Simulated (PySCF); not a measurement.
Gas-phase reaction: YF3 + 3 Cl = YCl3 + 3 F

Energies from PySCF, thermal terms from the rigid-rotor harmonic-oscillator model, ideal gas at 1 bar. † marks an energy on the PBE0/def2-TZVP geometry and frequencies. CCSD(T) freezes the core. Open shells (unrestricted): Cl (multiplicity 2, electronic degeneracy 6), F (multiplicity 2, electronic degeneracy 6); the rest are closed-shell singlets. Spin-orbit splitting is ignored; it lowers the true energy and changes the entropy of Cl, F. Y: scalar-relativistic def2 core potential, no spin-orbit coupling. CCSD(T) isn't extrapolated to the basis-set limit; its ΔH°(298 K) is 416.2 kJ in def2-SVP and 403.4 kJ in def2-TZVPP. The harmonic model lacks anharmonicity and excited electronic states, which grow with temperature; levels with a mode under 35 cm⁻¹ are left out. Soft modes under 120 cm⁻¹ make the harmonic entropy rough for YF3, YCl3.

ΔH° and ΔS° at 298 K: CCSD(T)/def2-SVP† 416 kJ, 10 J/K; PBE0/def2-SVP† 393 kJ, 10 J/K; r2SCAN/def2-TZVP† 399 kJ, 10 J/K; LDA/def2-TZVP† 526 kJ, 10 J/K.

Problem. With the heat capacities included, give log10 K (1 bar) at 500, 600, 1600, 1800, 2500 K from CCSD(T)/def2-SVP†, PBE0/def2-SVP†, r2SCAN/def2-TZVP†, LDA/def2-TZVP†.

Solution. 
```json
[
 {"T (K)": "500", "CCSD(T)/def2-SVP†": "-42.9", "PBE0/def2-SVP†": "-40.5", "r2SCAN/def2-TZVP†": "-41.2", "LDA/def2-TZVP†": "-54.4"},
 {"T (K)": "600", "CCSD(T)/def2-SVP†": "-35.7", "PBE0/def2-SVP†": "-33.6", "r2SCAN/def2-TZVP†": "-34.2", "LDA/def2-TZVP†": "-45.2"},
 {"T (K)": "1600", "CCSD(T)/def2-SVP†": "-12.9", "PBE0/def2-SVP†": "-12.2", "r2SCAN/def2-TZVP†": "-12.4", "LDA/def2-TZVP†": "-16.5"},
 {"T (K)": "1800", "CCSD(T)/def2-SVP†": "-11.4", "PBE0/def2-SVP†": "-10.7", "r2SCAN/def2-TZVP†": "-10.9", "LDA/def2-TZVP†": "-14.6"},
 {"T (K)": "2500", "CCSD(T)/def2-SVP†": "-8.0", "PBE0/def2-SVP†": "-7.5", "r2SCAN/def2-TZVP†": "-7.7", "LDA/def2-TZVP†": "-10.3"}
]
```
